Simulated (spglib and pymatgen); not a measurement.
**K₂ScPCO₇ in P2₁/m**

Space group P2₁/m (No. 11); a = 5.7228 Å, b = 6.9110 Å, c = 9.7834 Å, α = γ = 90.00°, β = 90.98°

```tsv
atom	site	symmetry	x	y	z
K	4f	1	0.2473	0.5167	0.2338
Sc	2e	m	0.7758	0.2500	0.3609
P	2e	m	0.2822	0.2500	0.5668
C	2e	m	0.7297	0.2500	0.0969
O	2e	m	0.2970	0.7500	0.0302
O	2e	m	0.9351	0.2500	0.1605
O	2e	m	0.5524	0.2500	0.1830
O	4f	1	0.2375	0.0642	0.6512
O	2e	m	0.1181	0.2500	0.4373
O	2e	m	0.5434	0.2500	0.5204
```

Q: How many optical modes are there at Γ, of which symmetry, and which show in IR and Raman spectra?

A: Point group 2/m, 24 atoms in the primitive cell, 72 modes. Γ = 22Ag + 14Bg + 14Au + 22Bu. Acoustic: Au + 2Bu. IR active: 13Au + 20Bu. Raman active: 22Ag + 14Bg. Silent: none. (Labels as in phonopy's character tables, standard setting.)

Q: State what symmetry allows for the dielectric, piezoelectric and elastic tensors.

A: 
```
Item                                                                                                        Result
------------------------  ----------------------------------------------------------------------------------------
Point group                                                                                                    2/m
Centre of inversion                                                                                            yes
Chiral (Sohncke) group                                                                                          no
Spontaneous polarisation                                                                                 forbidden
Dielectric tensor                                                       4 independent; non-zero ε11, ε22, ε33, ε13
Piezoelectric tensor                                                                                      all zero
Elastic tensor            13 independent; non-zero C11, C12, C13, C15, C22, C23, C25, C33, C35, C44, C46, C55, C66
```

(Cartesian frame: b along y, a along x; Voigt indices.)

Coordinates from mp-772763 of the Materials Project (computed, not measured). By spglib and pymatgen, symprec 0.01 Å.
